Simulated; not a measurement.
# Ba3PN (model cell, started as antiperovskite): following an unstable mode, part 2 of 3

Wanted: the energy along a soft mode of Ba3PN (model cell, started as antiperovskite) and the structure at the end.

DFT PBEsol, scalar-relativistic, plane waves, PAW; PAW set soft_1.

So far, highest frequency on the path or at a solved wavevector (cm⁻¹): step 2 (the dispersion) 376. Also lowest frequency on the path (cm⁻¹): step 2 -227.

The structure was built from a prototype and need not be the compound's stable phase.

**5. Energy along the mode, all amplitudes (two of the runs are shown above)**

An imaginary frequency means negative curvature, so the energy should fall and then rise again as anharmonic terms take over.

This step gave:

```yaml
depth_at_the_lowest_point_sampled: 0.896 meV/atom
largest_atomic_shift_at_that_point: 0.14 Å
```

The energy from the parent by largest atomic shift:

| largest atomic shift (Å) | energy from the parent (meV/atom) |
| --- | --- |
| 0.000 | 0 |
| 0.040 | -0.162 |
| 0.080 | -0.551 |
| 0.140 | -0.896 |
| 0.220 | 1.31 |
| 0.320 | 12.8 |

Displacement at unit largest shift by atom:

| atom | x (Å) | y (Å) | z (Å) | size |
| --- | --- | --- | --- | --- |
| P1 | 0.00 | 0.00 | 0.00 | 0.00 |
| P2 | 0.00 | 0.00 | 0.00 | 0.00 |
| N3 | 0.00 | 1.00 | 0.00 | 1.00 |
| N4 | 0.00 | -1.00 | 0.00 | 1.00 |
| Ba5 | 0.00 | 0.00 | 0.00 | 0.00 |
| Ba6 | 0.00 | 0.00 | 0.00 | 0.00 |
| Ba7 | 0.00 | -0.04 | 0.00 | 0.04 |
| Ba8 | 0.00 | 0.04 | 0.00 | 0.04 |
| Ba9 | 0.00 | -0.21 | 0.00 | 0.21 |
| Ba10 | 0.00 | 0.21 | 0.00 | 0.21 |

The lowest of the steps tried is at 0.14 Å, 0.896 meV/atom below the parent; the bottom of the well need not coincide with a step.

**6. Relaxation from the frozen mode**

Starting from the lowest point found, all atoms and the cell are let go, so that strain and other modes of the same symmetry can join in.

Contents of input.yaml:

```yaml
crystal:
  lattice:
    - [5.3115276496, 0.0, 0.0]
    - [0.0, 5.3115276496, 0.0]
    - [0.0, 0.0, 10.6230552991]
  atoms:
    - { symbol: P, position: [0.0, 0.0, 0.0] }
    - { symbol: P, position: [0.0, 0.0, 0.5] }
    - { symbol: "N", position: [0.5, 0.5263577655, 0.25] }
    - { symbol: "N", position: [0.5, 0.4736422345, 0.75] }
    - { symbol: Ba, position: [0.5, 0.5, 0.5] }
    - { symbol: Ba, position: [0.5, 0.5, 0.0] }
    - { symbol: Ba, position: [0.5, -0.0009355886, 0.25] }
    - { symbol: Ba, position: [0.5, 0.0009355886, 0.75] }
    - { symbol: Ba, position: [0.0, 0.4945628893, 0.25] }
    - { symbol: Ba, position: [0.0, 0.5054371107, 0.75] }
kpoints:
  mp_grid: { grid: [8, 8, 4] }
hamiltonian:
  xc: pbesol
  pseudopotentials: { kind: paw, paw: { folder: soft_1 }, xc_functional: pbe }
scf:
  occupations: { method: methfessel_paxton, width: 0.2 }
output:
  forces: true
  stress: true
  eigenvalues: true
relax:
  adjacent_minimum: "off"
  f_tol: 0.002
  max_steps: 120
  cell: { stress_tol: 0.03 }
```

On the command line:

```
dft run input.yaml --threads 4 --pin off --max-ram 16384MiB --backend cpu --events-out ev --progress --plain --runs-dir out
```

Numbers of over 12 decimals in the logs are rounded to 6 here.

Log:

```text
[...]
Crystal: 10 atoms, lattice volume = 299.701 Å³
Basis set: ecut = 420 eV, 5851 PW (Γ), exchange–correlation on 72×72×144 points (8 copies of the dense FFT grid, shifted against one another)
Bands: 50, of which v1, the nominal top of the filled ones, is band 40 counted from 1 (39 counted from 0)
Symmetry: 8 space group operations
[...]
k-points: 75 of 256
[...]
SCF iter   1: F=—  HF=-37421.398401 eV  |F-HF|=—  |Δ(HF+E_count)|=         —  Δρ=2.31e-2  dr2=3.91e0  ethr=3.10e-3  ⟨swp⟩=13.3  Hψ=23339  notcnv=0
[...]
SCF iter   8: F=-37420.516620 eV  HF=-37420.516620 eV  |F-HF|=1.75e-9  |Δ(HF+E_count)|=   1.76e-7  S|Δr|=    0.00e0  Δρ=3.06e-6  dr2=4.14e-8  ethr=1.25e-10  ⟨swp⟩=15.0  Hψ=21090  notcnv=0
SCF 1 converged in 8 iterations: F = -37420.516620 eV  dr2 = 4.14e-8
[...]
relax step   1: F+E_penalty+E_count = -37420.51662027 eV  Δ(F+E_penalty+E_count) = +0.000e0 eV  max|allowed force component| = 1.321e-1 eV/Å  Δτ_max = 0.0000 Å  P = -0.076 GPa  Ω = 299.701 Å³  (8 SCF iters, dr2 threshold 1.00e-7 eV, accepted)
Crystal: 10 atoms, lattice volume = 298.617 Å³
Basis set: ecut = 420 eV, 5843 PW (Γ), exchange–correlation on 72×72×144 points (8 copies of the dense FFT grid, shifted against one another)
[...]
SCF iter   6: F=-37420.550442 eV  HF=-37420.550443 eV  |F-HF|=3.82e-7  |Δ(HF+E_count)|=   5.44e-7  S|Δr|=    0.00e0  Δρ=1.06e-5  dr2=7.48e-7  ethr=1.25e-9  ⟨swp⟩=9.6  Hψ=18542  notcnv=0
SCF 2 converged in 6 iterations: F = -37420.550442 eV  dr2 = 7.48e-7
[...]
relax step   2: F+E_penalty+E_count = -37420.55044224 eV  Δ(F+E_penalty+E_count) = -3.382e-2 eV  max|allowed force component| = 1.512e-1 eV/Å  Δτ_max = 0.0908 Å  P = -0.067 GPa  Ω = 298.617 Å³  energy of the carried Pulay correction = +4.244e-4 eV  (6 SCF iters, dr2 threshold 1.00e-6 eV, accepted)
Crystal: 10 atoms, lattice volume = 297.140 Å³
Basis set: ecut = 420 eV, 5821 PW (Γ), exchange–correlation on 72×72×144 points (8 copies of the dense FFT grid, shifted against one another)
[...]
SCF iter   7: F=-37420.623910 eV  HF=-37420.623911 eV  |F-HF|=2.09e-7  |Δ(HF+E_count)|=   2.17e-7  S|Δr|=    0.00e0  Δρ=6.71e-6  dr2=3.77e-7  ethr=1.25e-9  ⟨swp⟩=10.1  Hψ=17924  notcnv=0
SCF 3 converged in 7 iterations: F = -37420.623910 eV  dr2 = 3.77e-7
[...]
relax step   3: F+E_penalty+E_count = -37420.62391042 eV  Δ(F+E_penalty+E_count) = -7.347e-2 eV  max|allowed force component| = 2.295e-1 eV/Å  Δτ_max = 0.1954 Å  P = -0.053 GPa  Ω = 297.140 Å³  energy of the carried Pulay correction = +1.005e-3 eV  (7 SCF iters, dr2 threshold 1.00e-6 eV, accepted)
[... from here on, the SCF cycles and remarks between the steps are left out ...]
relax step   4: F+E_penalty+E_count = -37420.68538255 eV  Δ(F+E_penalty+E_count) = -6.147e-2 eV  max|allowed force component| = 2.936e-1 eV/Å  Δτ_max = 0.1953 Å  P = -0.031 GPa  Ω = 295.636 Å³  energy of the carried Pulay correction = +1.599e-3 eV  (8 SCF iters, dr2 threshold 1.00e-6 eV, accepted)
relax step   5: F+E_penalty+E_count = -37420.70795554 eV  Δ(F+E_penalty+E_count) = -2.257e-2 eV  max|allowed force component| = 2.102e-1 eV/Å  Δτ_max = 0.1967 Å  P = +0.012 GPa  Ω = 294.871 Å³  energy of the carried Pulay correction = +1.902e-3 eV  (8 SCF iters, dr2 threshold 1.00e-6 eV, accepted)
relax step   6: F+E_penalty+E_count = -37420.72132011 eV  Δ(F+E_penalty+E_count) = -1.336e-2 eV  max|allowed force component| = 1.337e-1 eV/Å  Δτ_max = 0.0613 Å  P = -0.080 GPa  Ω = 295.514 Å³  energy of the carried Pulay correction = +1.647e-3 eV  (7 SCF iters, dr2 threshold 1.00e-6 eV, accepted)
relax step   7: F+E_penalty+E_count = -37420.72831842 eV  Δ(F+E_penalty+E_count) = -6.998e-3 eV  max|allowed force component| = 5.229e-2 eV/Å  Δτ_max = 0.0275 Å  P = -0.004 GPa  Ω = 295.225 Å³  energy of the carried Pulay correction = +1.762e-3 eV  (6 SCF iters, dr2 threshold 1.00e-6 eV, accepted)
relax step   8: F+E_penalty+E_count = -37420.72887055 eV  Δ(F+E_penalty+E_count) = -5.521e-4 eV  max|allowed force component| = 6.639e-2 eV/Å  Δτ_max = 0.0330 Å  P = -0.023 GPa  Ω = 295.140 Å³  energy of the carried Pulay correction = +1.796e-3 eV  (6 SCF iters, dr2 threshold 1.71e-7 eV, accepted)
relax step   9: F+E_penalty+E_count = -37420.72910247 eV  Δ(F+E_penalty+E_count) = -2.319e-4 eV  max|allowed force component| = 9.402e-2 eV/Å  Δτ_max = 0.0210 Å  P = +0.092 GPa  Ω = 294.948 Å³  energy of the carried Pulay correction = +1.872e-3 eV  (5 SCF iters, dr2 threshold 2.76e-7 eV, accepted)
relax step  10: F+E_penalty+E_count = -37420.73046103 eV  Δ(F+E_penalty+E_count) = -1.359e-3 eV  max|allowed force component| = 3.441e-3 eV/Å  Δτ_max = 0.0103 Å  P = -0.045 GPa  Ω = 295.517 Å³  energy of the carried Pulay correction = +1.646e-3 eV  (6 SCF iters, dr2 threshold 5.52e-7 eV, accepted)
relax step  11: F+E_penalty+E_count = -37420.73061714 eV  Δ(F+E_penalty+E_count) = -1.561e-4 eV  max|allowed force component| = 2.877e-3 eV/Å  Δτ_max = 0.0015 Å  P = -0.008 GPa  Ω = 295.253 Å³  energy of the carried Pulay correction = +1.751e-3 eV  (6 SCF iters, dr2 threshold 1.30e-8 eV, accepted)
relax step  12: F+E_penalty+E_count = -37420.73066052 eV  Δ(F+E_penalty+E_count) = -4.338e-5 eV  max|allowed force component| = 3.313e-4 eV/Å  Δτ_max = 0.0010 Å  P = -0.000 GPa  Ω = 295.189 Å³  energy of the carried Pulay correction = +1.776e-3 eV  (6 SCF iters, dr2 threshold 2.61e-9 eV, accepted)
Basis set: ecut = 420 eV, 5757 PW (Γ), exchange–correlation on 72×80×144 points (8 copies of the dense FFT grid, shifted against one another)
[...]
SCF iter   6: F=-37420.731238 eV  HF=-37420.731238 eV  |F-HF|=7.28e-12  |Δ(HF+E_count)|=  7.28e-12  S|Δr|=    0.00e0  Δρ=6.91e-8  dr2=3.04e-11  ethr=1.00e-12  ⟨swp⟩=5.2  Hψ=13305  notcnv=0
SCF 13 converged in 6 iterations: F = -37420.731238 eV  dr2 = 3.04e-11
relax step  13: F+E_penalty+E_count = -37420.73123815 eV  Δ(F+E_penalty+E_count) = -5.776e-4 eV  max|allowed force component| = 4.892e-4 eV/Å  Δτ_max = 0.0000 Å  P = -0.000 GPa  Ω = 295.189 Å³  stress off target by 2.83e-2 GPa  SCF on the basis re-selected at this cell (its energy is not comparable with the rows above)  (6 SCF iters)
basis re-selected at this cell: Δ(F+E_penalty+E_count) = -5.776e-4 eV, ΔP = +0.000 GPa vs the last step (what re-selecting the basis moved, of the pressure what is left beyond the Pulay correction that the steps carried, after the strain that the cell walked since its last selection, with what the two solves' SCF thresholds leave and, on support functions, any second-order correction that the steps lacked; it is no measure of the basis error at this ecutwfc). The dense FFT grid was sized anew with the basis: this SCF ran on 36×40×72 points, the steps before it on 36×36×72, so part of this shift can come from that change (see relax.cell in the input reference). [rest of the remark cut]
SCF converged after 6 iterations
[...]
Free energy (F): -37420.731238 eV
[...]
Internal energy: -37420.738611 eV  (E = F + TS)
E sigma→0 (E₀):  -37420.733081 eV
Entropy (-TS):   0.007373 eV (0.737 meV/atom)
Fermi energy:    8.741693 eV
[...]
--- Forces (eV/Å), atoms counted from 1 ---
  atom   1  P      0.00000000     0.00000000     0.00000000
  atom   2  P      0.00000000     0.00000000     0.00000000
  atom   3  N      0.00000000    -0.00048922     0.00000000
  atom   4  N      0.00000000     0.00048922     0.00000000
  atom   5  Ba     0.00000000     0.00000000     0.00000000
  atom   6  Ba    -0.00000000     0.00000000    -0.00000000
  atom   7  Ba     0.00000000     0.00024474     0.00000000
  atom   8  Ba     0.00000000    -0.00024474     0.00000000
  atom   9  Ba     0.00000000     0.00048682     0.00000000
  atom  10  Ba     0.00000000    -0.00048682     0.00000000
  max |Σ_I F_I| component: 5.42e-20 eV/Å
--- Stress (GPa, compression-positive) ---
       -0.028278       0.000000       0.000000
        0.000000       0.018449       0.000000
        0.000000       0.000000       0.009195
  P = ⅓ Tr σ = -0.0002 GPa (-0.002 kbar)
--- Band table (eV; the first three rows and the last of 75) ---
  k-point 0: bands = [... 36 lower, 8.0367, 8.3039, 8.4130, 8.7439, 8.9031, 9.0533, 9.0629, 9.3946, ... 6 higher]
  k-point 1: bands = [... 36 lower, 8.1450, 8.1781, 8.3500, 8.4320, 9.0786, 9.2994, 9.3077, 9.6621, ... 6 higher]
  k-point 2: bands = [... 36 lower, 7.9420, 7.9420, 8.2443, 8.2443, 9.4381, 9.4381, 9.7474, 9.7474, ... 6 higher]
  k-point 74: bands = [... 36 lower, 7.4540, 7.4540, 7.5411, 7.5411, 10.6885, 10.6885, 10.7660, 10.7660, ... 6 higher]
--- Relaxed structure (12 steps of the walk, 12 accepted, 1 SCFs on fresh bases) ---
  F+E_penalty+E_count = -37420.73123815 eV   max|allowed force component| = 4.892e-4 eV/Å   (the final SCF, on the basis selected at the relaxed cell)
  cell:  # Å, volume = 295.1893 Å³
    - [5.011193, 0.0, 0.0]
    - [0.0, 5.497197, 0.0]
    - [0.0, 0.0, 10.715643]
  atoms:
    - { symbol: P, position: [0, 3.919151529464285e-19, 0] }
    - { symbol: P, position: [0, 3.919151529464285e-19, 0.5] }
    - { symbol: N, position: [0.5, 0.496249, 0.25] }
    - { symbol: N, position: [0.5, 0.503751, 0.75] }
    - { symbol: Ba, position: [0.5, 0.5, 0.5] }
    - { symbol: Ba, position: [0.5, 0.5, 0] }
    - { symbol: Ba, position: [0.5, -0.050165, 0.25] }
    - { symbol: Ba, position: [0.5, 0.050165, 0.75] }
    - { symbol: Ba, position: [0, 0.376407, 0.25] }
    - { symbol: Ba, position: [0, 0.623593, 0.75] }
```

It took 3.6 min on 4 threads of Arm Neoverse V2, shared host; peak memory 1.3 GiB; 14 min of CPU time.

Relaxation path:

| step | energy less that of the first step (eV) | largest force component (eV/Å) | pressure (GPa) | volume (Å³) |
| --- | --- | --- | --- | --- |
| 1 | 0.0000 | 0.1321 | -0.08 | 299.70 |
| 2 | -0.0338 | 0.1512 | -0.07 | 298.62 |
| 3 | -0.1073 | 0.2295 | -0.05 | 297.14 |
| 4 | -0.1688 | 0.2936 | -0.03 | 295.64 |
| 5 | -0.1913 | 0.2102 | 0.01 | 294.87 |
| 6 | -0.2047 | 0.1337 | -0.08 | 295.51 |
| 7 | -0.2117 | 0.0523 | 0.00 | 295.22 |
| 8 | -0.2123 | 0.0664 | -0.02 | 295.14 |
| 9 | -0.2125 | 0.0940 | 0.09 | 294.95 |
| 10 | -0.2138 | 0.0034 | -0.05 | 295.52 |
| 11 | -0.2140 | 0.0029 | -0.01 | 295.25 |
| 12 | -0.2140 | 0.0003 | 0.00 | 295.19 |
| 13* | -0.2146 | 0.0005 | 0.00 | 295.19 |

Relaxation steps marked * repeat the geometry before them on a plane-wave basis chosen anew for their cell, so energy and pressure can jump there.

The run keeps the 8 symmetry operations that it works with, so distortions that break them were not tested.

| cell as run | before | after | change |
| --- | --- | --- | --- |
| a (Å) | 5.312 | 5.011 | -5.7 % |
| b (Å) | 5.312 | 5.497 | +3.5 % |
| c (Å) | 10.623 | 10.716 | +0.9 % |
| volume (Å³/atom) | 29.97 | 29.52 | -1.5 % |

The atoms that moved most (Å, as changes of fractional coordinates times the final cell):

| atom | dx | dy | dz | length |
| --- | --- | --- | --- | --- |
| Ba9 | 0.000 | -0.650 | 0.000 | 0.650 |
| Ba10 | 0.000 | 0.650 | 0.000 | 0.650 |
| Ba7 | 0.000 | -0.271 | 0.000 | 0.271 |
| Ba8 | 0.000 | 0.271 | 0.000 | 0.271 |
| N3 | 0.000 | -0.166 | 0.000 | 0.166 |
| N4 | 0.000 | 0.166 | 0.000 | 0.166 |

This step gave:

```
pressure        : -2.11e-4 GPa
volume per atom : 29.52 Å³
```

The distorted start has space group Pmma; the relaxation ends in Pmma.

**7. The new phase in its own primitive cell**

The relaxed structure is symmetrised, reduced to its primitive cell and relaxed tightly, as its phonons need.

input.yaml, the sections that differ from step 6:

```yaml
crystal:
  lattice:
    - [10.7156427107, 0.0, 0.0]
    - [0.0, 5.011192739, 0.0]
    - [0.0, 0.0, 5.4971974452]
  atoms:
    - { symbol: P, position: [0.0, 0.0, 0.0] }
    - { symbol: P, position: [0.5, 0.0, 0.0] }
    - { symbol: "N", position: [0.25, 0.5, 0.4962488258] }
    - { symbol: "N", position: [0.75, 0.5, 0.5037511742] }
    - { symbol: Ba, position: [0.5, 0.5, 0.5] }
    - { symbol: Ba, position: [0.0, 0.5, 0.5] }
    - { symbol: Ba, position: [0.25, 0.5, 0.9498351756] }
    - { symbol: Ba, position: [0.75, 0.5, 0.0501648244] }
    - { symbol: Ba, position: [0.25, 0.0, 0.3764072266] }
    - { symbol: Ba, position: [0.75, 0.0, 0.6235927734] }
kpoints:
  mp_grid: { grid: [4, 8, 8] }
relax:
  adjacent_minimum: "off"
  f_tol: 0.001
  max_steps: 60
  cell: { stress_tol: 0.01 }
# hamiltonian, scf, output: as in step 6
```

Log:

```text
[...]
Crystal: 10 atoms, lattice volume = 295.189 Å³
Basis set: ecut = 420 eV, 5757 PW (Γ), exchange–correlation on 144×72×80 points (8 copies of the dense FFT grid, shifted against one another)
Bands: 50, of which v1, the nominal top of the filled ones, is band 40 counted from 1 (39 counted from 0)
Symmetry: 8 space group operations
[...]
k-points: 75 of 256
[...]
atoms:
    - { symbol: P, position: [0, 0, 0] }
    - { symbol: P, position: [0.5, 0, 0] }
    - { symbol: N, position: [0.25, 0.5, 0.496325] }
    - { symbol: N, position: [0.75, 0.5, 0.503675] }
    - { symbol: Ba, position: [0.5, 0.5, 0.5] }
    - { symbol: Ba, position: [0, 0.5, 0.5] }
    - { symbol: Ba, position: [0.25, 0.5, 0.949513] }
    - { symbol: Ba, position: [0.75, 0.5, 0.050487] }
    - { symbol: Ba, position: [0.25, 0, 0.375892] }
    - { symbol: Ba, position: [0.75, 0, 0.624108] }
[key lines of the parts left out:]
SCF converged after 5 iterations
Free energy (F): -37420.731274 eV
Fermi energy:    8.739179 eV
P = ⅓ Tr σ = -0.0003 GPa (-0.003 kbar)
```

Elapsed: 1.8 min, on 4 threads; peak memory 1.3 GiB; 7.2 min of CPU time.

Little changed from the start: no atom moved by 0.005 Å and no cell edge by 0.1 %.

Numbers from this step:

```
pressure : -2.75e-4 GPa
```

The largest force component left is 0.035 meV/Å and the pressure is 0.000 GPa, within the tolerances set. The cell now holds 29.52 Å³/atom.

(Part 2 of 3 ends here.)

[Logs are printed without paths, hosts, clocks, repeated set-up lines and the standing remarks that a program may print on its own settings, such as how far it seeks lower states.]

[Hosts, paths, dates, database ids (printed as entryN), source tags and the programs' standing remarks are cut or masked in the printed files.]
